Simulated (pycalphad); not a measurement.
CALPHAD calculation (pycalphad, COST 507 light-alloy database (1999)), 1 atm. The data set is of 1999 and partly superseded. Kinetics are ignored, which matters at the lower temperatures.

Problem. How does the equilibrium phase assembly of Al-2Cu-5.52Li (at.%) change on cooling from 1100 K to 400 K?

Solution. 
```
T (K)              phases above                 phases below
-----  ------------------------  ---------------------------
919.9                    liquid                 fcc + liquid
809.1              fcc + liquid     ALCULI_T1 + fcc + liquid
808.3  ALCULI_T1 + fcc + liquid              ALCULI_T1 + fcc
654.6           ALCULI_T1 + fcc  ALCULI_T1 + ALCULI_T2 + fcc
```
Changes were sought between steps of 20 K, so a narrower field can be missed.

Database names, with the compositions (at.%) that they take in these runs: ALCULI_T1: Al 50 Cu 25 Li 25; ALCULI_T2: Al 57 Li 32 Cu 11.
